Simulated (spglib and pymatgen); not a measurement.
Space group Pnma (No. 62); a = 7.2364 Å, b = 4.5493 Å, c = 8.1980 Å, α = 90.00°, β = 90.00°, γ = 90.00°

```json
[
 {"atom": "Yb", "site": "4c", "symmetry": ".m.", "x": "0.0285", "y": "0.2500", "z": "0.6820"},
 {"atom": "Sn", "site": "4c", "symmetry": ".m.", "x": "0.1575", "y": "0.2500", "z": "0.0649"},
 {"atom": "Pd", "site": "4c", "symmetry": ".m.", "x": "0.2746", "y": "0.2500", "z": "0.3805"}
]
```

Task: Compute the powder pattern for Co Kα radiation (λ = 1.79026 Å).

Result: Simulated powder pattern, Co Kα, λ = 1.79026 Å (kinematic, ideal powder, no thermal factors, no anomalous dispersion; the 30 strongest lines at most, above 1 %, up to 2θ = 90°):

```tsv
2θ (°)	d (Å)	I/Imax (%)	hkl
36.85	2.832	19	(210)
37.19	2.807	75	(112)
38.54	2.713	20	(202)
39.08	2.677	100	(211)
40.99	2.556	24	(103)
44.93	2.343	36	(013)
45.51	2.314	24	(301)
46.35	2.275	44	(020)
47.36	2.229	18	(113)
48.47	2.181	4.3	(203)
51.01	2.079	13	(302)
54.16	1.966	4.1	(213)
59.31	1.809	6.0	(114)
59.34	1.808	5.0	(303)
61.80	1.743	10	(222)
63.57	1.699	14	(123)
66.98	1.622	16	(321)
68.08	1.599	6.5	(105)
70.27	1.555	5.6	(412)
71.37	1.535	9.9	(322)
74.59	1.477	21	(314)
78.45	1.416	4.6	(323)
79.80	1.396	8.9	(132)
80.97	1.379	13	(231)
82.32	1.360	10	(511)
83.96	1.338	3.9	(422)
84.92	1.326	6.0	(033)
86.36	1.308	7.2	(125)
86.44	1.307	6.2	(512)
87.07	1.300	5.2	(315)
```

Structure: Materials Project mp-3204, relaxed with DFT. Analysis: spglib and pymatgen, 0.01 Å.
